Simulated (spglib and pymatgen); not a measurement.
Space group P6₃/mmc (No. 194); a = b = 8.264 Å, c = 8.089 Å, α = β = 90.00°, γ = 120.00°

```
atom  site  symmetry       x       y       z
----  ----  --------  ------  ------  ------
Ho      2b      -6m2  0.0000  0.0000  0.2500
Ho      2d      -6m2  0.6667  0.3333  0.2500
Cr      4f       3m.  0.3333  0.6667  0.1243
Co      6g     .2/m.  0.5000  0.5000  0.5000
Co     12j       m..  0.0359  0.3653  0.2500
Co     12k       .m.  0.3342  0.1671  0.0166
```

Question: Generate every atomic position in the conventional cell.

Answer: 38 atoms, in fractional coordinates:

```json
[
 {"atom": "Ho", "x": "0.0000", "y": "0.0000", "z": "0.2500"},
 {"atom": "Ho", "x": "0.0000", "y": "0.0000", "z": "0.7500"},
 {"atom": "Ho", "x": "0.3333", "y": "0.6667", "z": "0.7500"},
 {"atom": "Ho", "x": "0.6667", "y": "0.3333", "z": "0.2500"},
 {"atom": "Cr", "x": "0.3333", "y": "0.6667", "z": "0.1243"},
 {"atom": "Cr", "x": "0.3333", "y": "0.6667", "z": "0.3757"},
 {"atom": "Cr", "x": "0.6667", "y": "0.3333", "z": "0.6243"},
 {"atom": "Cr", "x": "0.6667", "y": "0.3333", "z": "0.8757"},
 {"atom": "Co", "x": "0.0000", "y": "0.5000", "z": "0.0000"},
 {"atom": "Co", "x": "0.0000", "y": "0.5000", "z": "0.5000"},
 {"atom": "Co", "x": "0.5000", "y": "0.0000", "z": "0.0000"},
 {"atom": "Co", "x": "0.5000", "y": "0.0000", "z": "0.5000"},
 {"atom": "Co", "x": "0.5000", "y": "0.5000", "z": "0.0000"},
 {"atom": "Co", "x": "0.5000", "y": "0.5000", "z": "0.5000"},
 {"atom": "Co", "x": "0.0359", "y": "0.3653", "z": "0.2500"},
 {"atom": "Co", "x": "0.0359", "y": "0.6706", "z": "0.2500"},
 {"atom": "Co", "x": "0.3294", "y": "0.3653", "z": "0.2500"},
 {"atom": "Co", "x": "0.3294", "y": "0.9641", "z": "0.2500"},
 {"atom": "Co", "x": "0.3653", "y": "0.0359", "z": "0.7500"},
 {"atom": "Co", "x": "0.3653", "y": "0.3294", "z": "0.7500"},
 {"atom": "Co", "x": "0.6347", "y": "0.6706", "z": "0.2500"},
 {"atom": "Co", "x": "0.6347", "y": "0.9641", "z": "0.2500"},
 {"atom": "Co", "x": "0.6706", "y": "0.0359", "z": "0.7500"},
 {"atom": "Co", "x": "0.6706", "y": "0.6347", "z": "0.7500"},
 {"atom": "Co", "x": "0.9641", "y": "0.3294", "z": "0.7500"},
 {"atom": "Co", "x": "0.9641", "y": "0.6347", "z": "0.7500"},
 {"atom": "Co", "x": "0.1671", "y": "0.3342", "z": "0.5166"},
 {"atom": "Co", "x": "0.1671", "y": "0.3342", "z": "0.9834"},
 {"atom": "Co", "x": "0.1671", "y": "0.8329", "z": "0.5166"},
 {"atom": "Co", "x": "0.1671", "y": "0.8329", "z": "0.9834"},
 {"atom": "Co", "x": "0.3342", "y": "0.1671", "z": "0.0166"},
 {"atom": "Co", "x": "0.3342", "y": "0.1671", "z": "0.4834"},
 {"atom": "Co", "x": "0.6658", "y": "0.8329", "z": "0.5166"},
 {"atom": "Co", "x": "0.6658", "y": "0.8329", "z": "0.9834"},
 {"atom": "Co", "x": "0.8329", "y": "0.1671", "z": "0.0166"},
 {"atom": "Co", "x": "0.8329", "y": "0.1671", "z": "0.4834"},
 {"atom": "Co", "x": "0.8329", "y": "0.6658", "z": "0.0166"},
 {"atom": "Co", "x": "0.8329", "y": "0.6658", "z": "0.4834"}
]
```

The structure is the DFT-relaxed one (GGA, GGA+U or r2SCAN) of Materials Project entry mp-1195916. Analysis: spglib and pymatgen, 0.01 Å.
